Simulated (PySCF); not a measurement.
Gas-phase reaction: 4 (CH3)2SiH2 + 2 C2H5 + 2 HCOOH ⇌ 4 (CH3)3SiOH + C2H6

Computed with PySCF and rigid-rotor harmonic-oscillator thermochemistry at 1 bar. † marks an energy on the PBE0/def2-TZVP geometry and frequencies; other levels use their own. 6-31G* has spherical d functions here. Open shells (unrestricted): C2H5 (multiplicity 2); the rest are closed-shell singlets. B3LYP is the form with VWN-RPA correlation.

HF/6-31G* gives ΔH°(298 K) = -851 kJ.

Q: What do PBE0/def2-TZVP, PBE0/def2-SVP†, B3LYP/def2-TZVP† give?

A: PBE0/def2-TZVP: -1078 kJ; PBE0/def2-SVP†: -988 kJ; B3LYP/def2-TZVP†: -1023 kJ. For scale, ΔH°(298 K) is -851 kJ at this level, -1142 kJ at ωB97M-V/def2-TZVP†, and runs from -1199 to -851 kJ over the 18 levels computed († marks an energy on the PBE0/def2-TZVP geometry).
